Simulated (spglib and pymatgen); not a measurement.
Space group Pnma (No. 62); a = 7.2885 Å, b = 7.0704 Å, c = 5.5453 Å, α = 90.00°, β = 90.00°, γ = 90.00°

```json
[
 {"atom": "Er", "site": "4c", "symmetry": ".m.", "x": "0.0282", "y": "0.7500", "z": "0.3538"},
 {"atom": "Ge", "site": "4c", "symmetry": ".m.", "x": "0.1197", "y": "0.2500", "z": "0.1439"},
 {"atom": "Pd", "site": "8d", "symmetry": "1", "x": "0.3164", "y": "0.0512", "z": "0.4141"}
]
```

### Question
How many optical modes are there at Γ, of which symmetry, and which show in IR and Raman spectra?

### Answer
Point group mmm, 16 atoms in the primitive cell, 48 modes. Γ = 7Ag + 5B1g + 7B2g + 5B3g + 5Au + 7B1u + 5B2u + 7B3u. Acoustic: B1u + B2u + B3u. IR active: 6B1u + 4B2u + 6B3u. Raman active: 7Ag + 5B1g + 7B2g + 5B3g. Silent: 5Au. (Labels as in phonopy's character tables, standard setting.)

### Question
State what symmetry allows for the dielectric, piezoelectric and elastic tensors.

### Answer
* **Point group**: mmm
* **Centre of inversion**: yes
* **Chiral (Sohncke) group**: no
* **Spontaneous polarisation**: forbidden
* **Dielectric tensor**: 3 independent; non-zero ε11, ε22, ε33
* **Piezoelectric tensor**: all zero
* **Elastic tensor**: 9 independent; non-zero C11, C12, C13, C22, C23, C33, C44, C55, C66

(Cartesian frame: a along x, b in the xy plane; Voigt indices.)

Coordinates from mp-20819 of the Materials Project (computed, not measured). (spglib and pymatgen; tolerance 0.01 Å.)
